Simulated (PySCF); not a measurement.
Gas-phase reaction: 2 GeF₃ + Ge₂H₆ ⇌ 2 GeH₂ + 2 GeHF₃

Computed with PySCF and rigid-rotor harmonic-oscillator thermochemistry at 1 bar. † marks an energy on the PBE0/def2-TZVP geometry and frequencies; other levels use their own. 6-31G* has spherical d functions here. Open shells (unrestricted): GeF₃ (multiplicity 2); the rest are closed-shell singlets. B3LYP is the form with VWN-RPA correlation. Ge: all electrons, no relativistic terms. GeF₃, GeH₂, GeHF₃: computed as isolated molecules; such fragments, hydroxides, amides, oligomers or adducts are transient or little studied in the gas.

BLYP/def2-TZVP† gives ΔH°(298 K) = 60 kJ.

What do B3LYP/6-31G*, PBE0/def2-TZVP, PBE0/def2-SVP† give?

B3LYP/6-31G*: 56 kJ; PBE0/def2-TZVP: 96 kJ; PBE0/def2-SVP†: 91 kJ. For scale, ΔH°(298 K) is 60 kJ at this level, 62 kJ at ωB97M-V/def2-TZVP†, and runs from 41 to 131 kJ over the 19 levels computed.
